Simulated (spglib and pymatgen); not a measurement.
Space group R-3, hexagonal axes (No. 148); a = b = 4.9342 Å, c = 13.6959 Å, α = β = 90.00°, γ = 120.00°

| atom | site | symmetry | x | y | z |
|---|---|---|---|---|---|
| Mg | 6c | 3. | 0.0000 | 0.0000 | 0.1406 |
| Mn | 6c | 3. | 0.0000 | 0.0000 | 0.3422 |
| O | 18f | 1 | 0.3753 | 0.0175 | 0.0778 |

All Mn atoms are moved by 0.15 Å along [010], the rest is kept.

### Question
Which space group has the crystal after this change?

### Answer
Triclinic, point group 1 (order 1, from 6), Pearson symbol aP10. (No energy is implied.) Sites in one of the equivalent settings:

Space group P1 (No. 1); a = b = 4.9342 Å, c = 5.3812 Å, α = β = 62.71°, γ = 60.00°

| atom | site | symmetry | x | y | z |
|---|---|---|---|---|---|
| Mg | 1a | 1 | 0.8594 | 0.8594 | 0.4219 |
| Mg | 1a | 1 | 0.1406 | 0.1406 | 0.5781 |
| Mn | 1a | 1 | 0.6578 | 0.6274 | 0.0265 |
| Mn | 1a | 1 | 0.3422 | 0.3118 | 0.9735 |
| O | 1a | 1 | 0.5468 | 0.9397 | 0.2335 |
| O | 1a | 1 | 0.4532 | 0.0603 | 0.7665 |
| O | 1a | 1 | 0.2800 | 0.5468 | 0.2335 |
| O | 1a | 1 | 0.7200 | 0.4532 | 0.7665 |
| O | 1a | 1 | 0.9397 | 0.2800 | 0.2335 |
| O | 1a | 1 | 0.0603 | 0.7200 | 0.7665 |

The structure is the DFT-relaxed one (GGA, GGA+U or r2SCAN) of Materials Project entry mp-770618. By spglib and pymatgen, symprec 0.01 Å.
